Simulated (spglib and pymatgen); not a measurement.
Simulated powder pattern, Cu Kα, λ = 1.54184 Å (kinematic, ideal powder, no thermal factors, no anomalous dispersion; the 14 strongest lines at most, above 1 %, up to 2θ = 90°):

```tsv
2θ (°)	I/Imax (%)
27.47	8.7
33.39	100
36.22	82
36.61	60
41.73	21
43.77	13
47.31	21
50.69	14
56.42	25
61.27	26
64.89	11
67.43	25
71.85	9.8
78.99	8.1
```

**Question.** Which structure gives this pattern?
A. SmInNi, P-62m (No. 189), a = b = 7.4980 Å, c = 3.8426 Å, α = β = 90.00°, γ = 120.00°
B. Sm2InNi2, Cmmm (No. 65), a = 3.9066 Å, b = 14.3645 Å, c = 3.7870 Å, α = β = γ = 90.00°
C. SmZnIn, P6₃/mmc (No. 194), a = b = 4.6582 Å, c = 7.5582 Å, α = β = 90.00°, γ = 120.00°
D. SmCdIn, P-3m1 (No. 164), a = b = 4.8671 Å, c = 7.6424 Å, α = β = 90.00°, γ = 120.00°

**Answer.** A, SmInNi, P-62m (No. 189), a = b = 7.4980 Å, c = 3.8426 Å, α = β = 90.00°, γ = 120.00°

Other candidates: SmZnIn, DFT-relaxed, Materials Project mp-981699; SmCdIn, DFT-relaxed, Materials Project mp-1219107; Sm2InNi2, DFT-relaxed, Materials Project mp-1070631.

The structure is the DFT-relaxed one (GGA, GGA+U or r2SCAN) of Materials Project entry mp-1078856. Worked out with spglib and pymatgen to 0.01 Å.
